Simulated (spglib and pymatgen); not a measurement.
Total pair distribution g(r) of the ideal crystal, all pairs weighted alike, broadened by a Gaussian of σ = 0.08 Å:

```tsv
r (Å)	g(r)
2.0	0.00
2.1	0.02
2.2	0.55
2.3	3.01
2.4	3.57
2.5	0.93
2.6	0.06
2.7	0.17
2.8	0.93
2.9	1.19
3.0	1.54
3.1	3.77
3.2	2.66
3.3	0.45
3.4	0.02
3.5	0.10
3.6	0.46
3.7	0.83
3.8	0.66
3.9	0.43
4.0	1.52
4.1	2.24
4.2	1.18
4.3	0.19
4.4	0.01
4.5	0.14
4.6	1.21
4.7	2.31
4.8	1.10
4.9	0.25
5.0	0.42
5.1	1.42
5.2	1.07
5.3	0.31
5.4	0.64
5.5	1.06
5.6	1.93
5.7	2.27
5.8	1.82
5.9	0.62
6.0	0.21
```

### Question
To which candidate does the pair distribution belong?
(A) CeCu2SiGe, I4mm (No. 107), a = b = 4.1284 Å, c = 9.9854 Å, α = β = γ = 90.00°
(B) CeCuSi2Pd, I-4m2 (No. 119), a = b = 4.1459 Å, c = 9.9640 Å, α = β = γ = 90.00°
(C) CeCuSi2Ni, I-4m2 (No. 119), a = b = 4.0506 Å, c = 9.6730 Å, α = β = γ = 90.00°

### Answer
C, CeCuSi2Ni, I-4m2 (No. 119), a = b = 4.0506 Å, c = 9.6730 Å, α = β = γ = 90.00°

Other candidates: CeCu2SiGe, DFT-relaxed, Materials Project mp-1226656; CeCuSi2Pd, DFT-relaxed, Materials Project mp-1226625.

Structure: Materials Project mp-1226605, relaxed with DFT. Analysis: spglib and pymatgen, 0.01 Å.
